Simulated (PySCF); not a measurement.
Gas-phase reaction: GaF3 + 2 N2O = GaF + 4 N + 2 FO

Method: PySCF energies plus ideal-gas RRHO corrections (1 bar). † marks an energy on the PBE0/def2-TZVP geometry and frequencies; other levels use their own. CCSD(T) freezes the core. 6-31G* has spherical d functions here. Open shells (unrestricted): N (multiplicity 4), FO (multiplicity 2); the rest are closed-shell singlets. Spin-orbit splitting is ignored; it lowers the true energy and changes the entropy of FO. B3LYP is the form with VWN-RPA correlation. Ga: all electrons, no relativistic terms. CCSD(T) isn't extrapolated to the basis-set limit.

PBE/def2-TZVP† gives ΔH°(298 K) = 2779 kJ.

**Question.** What do CCSD(T)/def2-SVP†, B3LYP/6-31G*, HF/6-31G* give?

**Answer.** CCSD(T)/def2-SVP†: 2420 kJ; B3LYP/6-31G*: 2509 kJ; HF/6-31G*: 1304 kJ. For scale, ΔH°(298 K) is 2779 kJ at this level, 2576 kJ at ωB97M-V/def2-TZVP†, and runs from 1304 to 4221 kJ over the 20 levels computed.
